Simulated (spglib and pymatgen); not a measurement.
**SrCaI4 in P2/m**

```cif
data_CaI4Sr
_chemical_formula_sum 'Sr1 Ca1 I4'
_space_group_name_H-M_alt 'P2/m'
_space_group_IT_number 10
_space_group_name_Hall '-P 2y'
_cell_length_a 7.28074
_cell_length_b 4.66211
_cell_length_c 8.10935
_cell_angle_alpha 90.000
_cell_angle_beta 90.226
_cell_angle_gamma 90.000
loop_
_atom_site_label
_atom_site_type_symbol
_atom_site_symmetry_multiplicity
_atom_site_Wyckoff_symbol
_atom_site_fract_x
_atom_site_fract_y
_atom_site_fract_z
_atom_site_occupancy
Sr1 Sr 1 a 0.00000 0.00000 0.00000 1
Ca1 Ca 1 f 0.00000 0.50000 0.50000 1
I1 I 2 m 0.23906 0.00000 0.34453 1
I2 I 2 n 0.75091 0.50000 0.17844 1
```

### Question
Do the factor-group analysis of the Γ-point phonons.

### Answer
Point group 2/m, 6 atoms in the primitive cell, 18 modes. Γ = 4Ag + 2Bg + 4Au + 8Bu. Acoustic: Au + 2Bu. IR active: 3Au + 6Bu. Raman active: 4Ag + 2Bg. Silent: none. (Labels as in phonopy's character tables, standard setting.)

### Question
Can this crystal be polar, piezoelectric or chiral, and how many independent tensor components has it?

### Answer
| Property | Result |
|---|---|
| Point group | 2/m |
| Centre of inversion | yes |
| Chiral (Sohncke) group | no |
| Spontaneous polarisation | forbidden |
| Dielectric tensor | 4 independent; non-zero ε11, ε22, ε33, ε13 |
| Piezoelectric tensor | all zero |
| Elastic tensor | 13 independent; non-zero C11, C12, C13, C15, C22, C23, C25, C33, C35, C44, C46, C55, C66 |

(Cartesian frame: b along y, a along x; Voigt indices.)

The structure is the DFT-relaxed one (GGA, GGA+U or r2SCAN) of Materials Project entry mp-1101340. By spglib and pymatgen, symprec 0.01 Å.
